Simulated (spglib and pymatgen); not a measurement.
LiSm₂IrO₆ in P2₁/c

Space group P2₁/c (No. 14); a = 5.340 Å, b = 5.728 Å, c = 9.224 Å, α = γ = 90.00°, β = 123.44°

```json
[
 {"atom": "Li", "site": "2a", "symmetry": "-1", "x": "0.0000", "y": "0.0000", "z": "0.0000"},
 {"atom": "Sm", "site": "4e", "symmetry": "1", "x": "0.2269", "y": "0.5760", "z": "0.2453"},
 {"atom": "Ir", "site": "2d", "symmetry": "-1", "x": "0.5000", "y": "0.0000", "z": "0.5000"},
 {"atom": "O", "site": "4e", "symmetry": "1", "x": "0.2740", "y": "0.2882", "z": "0.4475"},
 {"atom": "O", "site": "4e", "symmetry": "1", "x": "0.6487", "y": "0.4679", "z": "0.2507"},
 {"atom": "O", "site": "4e", "symmetry": "1", "x": "0.8575", "y": "0.3127", "z": "0.0519"}
]
```

Q: Describe the stacking of atomic layers parallel to (001) and the surface mesh of an ideal cut.

A: Surface mesh 5.340 Å × 5.728 Å, angle 90.0°, area 30.59 Å². The stacking repeats (up to a lateral shift) every 7.697 Å. Layers (atoms within 0.1 Å grouped), per mesh:

```json
[
 {"layer": "1", "height (Å)": "0.00", "atoms": "O2", "gap to next (Å)": "0.40"},
 {"layer": "2", "height (Å)": "0.40", "atoms": "Ir Li", "gap to next (Å)": "0.40"},
 {"layer": "3", "height (Å)": "0.81", "atoms": "O2", "gap to next (Å)": "1.52"},
 {"layer": "4", "height (Å)": "2.33", "atoms": "Sm2 O2", "gap to next (Å)": "1.52"},
 {"layer": "5", "height (Å)": "3.85", "atoms": "O2", "gap to next (Å)": "0.40"},
 {"layer": "6", "height (Å)": "4.25", "atoms": "Ir Li", "gap to next (Å)": "0.40"},
 {"layer": "7", "height (Å)": "4.66", "atoms": "O2", "gap to next (Å)": "1.52"},
 {"layer": "8", "height (Å)": "6.18", "atoms": "Sm2 O2", "gap to next (Å)": "1.52"}
]
```

Coordinates from mp-11904 of the Materials Project (computed, not measured). Analysis: spglib and pymatgen, 0.01 Å.
